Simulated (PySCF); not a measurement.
## Exercise with solution: entropy of an ideal gas

Mg4, SMILES [Mg]12[Mg]3[Mg]2[Mg]31 (connectivity only; charge and spin as stated), neutral, multiplicity 1.

Geometry optimised at PBE0-D3(BJ)/def2-TZVP.

PBE0-D3(BJ)/def2-TZVP in PySCF 2.14.0 gives the harmonic wavenumbers 150, 150, 174, 174, 174, 193 cm⁻¹ and the rotational temperatures 0.1050, 0.1050, 0.1050 K. The molar mass is 97.22 g/mol, the symmetry number 12, the spin multiplicity 1.

Work out the entropy at 298.15 K and 1 atm in the rigid-rotor, harmonic-oscillator model.


Translation (Sackur–Tetrode at 1 atm): S = R[1.5 ln M + 2.5 ln T − 1.16487] = 165.8 J/(mol K).
Rotation: q = (√π/σ) T^1.5/√(θA θB θC) = 22300, S = R[ln q + 3/2] = 95.7 J/(mol K).
Vibration: with u = 1.4388 ν/T, each mode gives R[u/(e^u − 1) − ln(1 − e^−u)]:
| ν (cm⁻¹) | modes | u | S (J/(mol K)) |
|---|---|---|---|
| 150 | 2 | 0.72 | 22.36 |
| 174 | 3 | 0.84 | 30.02 |
| 193 | 1 | 0.93 | 9.20 |
These are all the modes. Sum 61.6 J/(mol K).
Spin: R ln 1 = 0.0 J/(mol K).
Total 323.1 J/(mol K); the program's own thermochemistry gives 323.3. Translation makes up 51 % and vibration 19 %. Anharmonicity, hindered rotation and orbital degeneracy are left out.
